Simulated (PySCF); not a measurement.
Gas-phase reaction: WO2(OH)2 + 2 F2 = WO2F2 + H2O + F2O

Energies from PySCF, thermal terms from the rigid-rotor harmonic-oscillator model, ideal gas at 1 bar. † marks an energy on the PBE0/def2-TZVP geometry and frequencies. MP2 and CCSD(T) freeze the core. All species are closed-shell singlets. W: scalar-relativistic def2 core potential, no spin-orbit coupling. WO2F2: computed as isolated molecules; such fragments, hydroxides, amides, oligomers or adducts are transient or little studied in the gas. MP2 isn't extrapolated to the basis-set limit. CCSD(T) isn't extrapolated to the basis-set limit. Warning, large T1 diagnostic: WO2(OH)2, WO2F2 (CCSD(T)/def2-SVP†).

PBE0/def2-SVP† gives ΔH°(298 K) = -313 kJ.

Question: What do ωB97M-V/def2-TZVP†, CCSD(T)/def2-SVP†, MP2/def2-SVP† give?

Answer: ωB97M-V/def2-TZVP†: -317 kJ; CCSD(T)/def2-SVP†: -294 kJ; MP2/def2-SVP†: -310 kJ. For scale, ΔH°(298 K) is -313 kJ at this level, -317 kJ at ωB97M-V/def2-TZVP†, and runs from -349 to -294 kJ over the 18 levels computed.
